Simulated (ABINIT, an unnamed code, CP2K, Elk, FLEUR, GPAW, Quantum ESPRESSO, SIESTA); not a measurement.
Code comparison for RbBr (Fm-3m, 2 atoms in the cell)

Self-consistent single point, at a second geometry (lattice scaled by 0.98). First geometry:

```
CELL_PARAMETERS angstrom
      0.00000     3.42312     3.42312
      3.42312     0.00000     3.42312
      3.42312     3.42312     0.00000
ATOMIC_POSITIONS crystal
  Rb 0.00000 0.00000 0.00000
  Br 0.50000 0.50000 0.50000
```

Shared settings, as the unnamed code writes them: kpoints.mp_grid.grid = 7 7 7; scf.occupations.method = fermi_dirac; scf.occupations.width = 0.05 eV. Potentials and cutoffs stand in the table.

```
code                                                                                                                                model  ΔF from the first geometry (meV/atom)  pressure (GPa)  gap on the mesh (eV)           cutoff
----------------  -----------------------------------------------------------------------------------------------------------------------  -------------------------------------  --------------  --------------------  ---------------
FLEUR                                                                        PBE, all-electron FLAPW (FLEUR), scalar-relativistic valence                                   24.1               –                 4.625  Kmax 3.8 1/bohr
unnamed                                                                                                            PBE, default PAW files                                   23.8            2.23                 4.534           420 eV
SIESTA            GGA PBE, numerical atomic orbitals TZP, PseudoDojo PBE standard norm-conserving potentials (rewritten from UPF to PSML)                                   23.7            2.37                 4.430      grid 350 Ry
Quantum ESPRESSO                                                                           PBE, GBRV 1.5 ultrasoft (PBE) pseudopotentials                                   23.6            2.21                 4.535            40 Ry
GPAW                                                                                         PBE, GPAW PAW datasets PBE (gpaw-data 1.0.1)                                   24.3            2.26                 4.537           550 eV
Elk                                        PBE, all-electron FP-LAPW, Elk's shipped species files, APW+lo basis with extra local orbitals                                   24.4               –                 4.540         rgkmax 8
ABINIT                                                           PBE, norm-conserving pseudopotentials (PseudoDojo nc-sr-05 PBE standard)                                   23.5            2.19                 4.535           626 eV
CP2K                                                              PBE, GPW, DZVP-MOLOPT-SR-GTH basis, GTH-PBE potentials (GTH_POTENTIALS)                                   27.6            2.52                 4.563      grid 500 Ry
```

A dash marks a value that a program does not give, or that is left out as unsure.

Gaps are read on the mesh.

The spread over the programs that give each value: ΔF from the first geometry within 4.1 meV/atom; pressure within 0.33 GPa; gap on the mesh within 0.195 eV.

SIESTA and CP2K use small atom-centred bases, whose incompleteness enters pressures, forces and empty levels differently from a plane-wave cutoff. FLEUR and Elk treat all electrons, but the usual bases taken here (sphere radii, linearisation, local orbitals, empty states) were not tested for convergence, so the values are no reference for the others. The unnamed code's pressure is given at a fixed set of plane waves, as the other plane-wave codes print theirs.

The starting cell comes from a database of computed structures (which also holds hypothetical and non-ambient phases and stackings), without a prior relaxation at this level. Its lattice was rescaled by a random factor within 2.5 % of one. For this run, on top of that: lattice scaled by 0.98.

Keys are those of the unnamed code.
